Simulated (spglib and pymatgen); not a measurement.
## LaCI: a form to analyse

```yaml
crystal:
  lattice:
    - [3.82022, -2.10141, 0.00000]
    - [3.82022, 2.10141, 0.00000]
    - [-0.67703, 0.00000, 10.83587]
  atoms:
    - { symbol: La, position: [0.14395, 0.14395, 0.13903] }
    - { symbol: La, position: [0.85605, 0.85605, 0.86097] }
    - { symbol: C, position: [0.42659, 0.42659, 0.02948] }
    - { symbol: C, position: [0.57341, 0.57341, 0.97052] }
    - { symbol: I, position: [0.17559, 0.17559, 0.65906] }
    - { symbol: I, position: [0.82441, 0.82441, 0.34094] }
```

Q: Give it as an XYZ file.

A: 
```xyz
6
Lattice="3.8202 -2.1014 0.0000 3.8202 2.1014 0.0000 -0.6770 0.0000 10.8359" Properties=species:S:1:pos:R:3 pbc="T T T"
La     1.0057     0.0000     1.5065
La     5.9577     0.0000     9.3294
C      3.2394     0.0000     0.3194
C      3.7240     0.0000    10.5164
I      0.8954     0.0000     7.1415
I      6.0680     0.0000     3.6944
```

Coordinates from mp-1206182 of the Materials Project (computed, not measured). Worked out with spglib and pymatgen to 0.01 Å.
